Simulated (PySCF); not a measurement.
Cl2GeH, SMILES [Cl][GeH][Cl] (connectivity only; charge and spin as stated), charge +1, multiplicity 1.

The structure is a stationary point at r2SCAN-D4/def2-TZVP. The multiplicity is an assumed one; other spin states were not compared. The isomer is the one that the SMILES or the coordinates give; other isomers of the formula were not compared.

The numbers are results of M06-2X/def2-TZVPD in PySCF, not measurements.

The total energy is -2997.75875 hartree and the point group is C2v. The highest occupied level comes out as -16.91 eV and the lowest empty level is -8.19 eV. The orbital gap is 8.72 eV and the dipole moment about the centre of nuclear charge is 2.22 D. The mean static polarisability comes out as 48.0 bohr³ (7.12 Å³) and the polarisability, principal values is 34.6, 46.6, 62.8 bohr³.
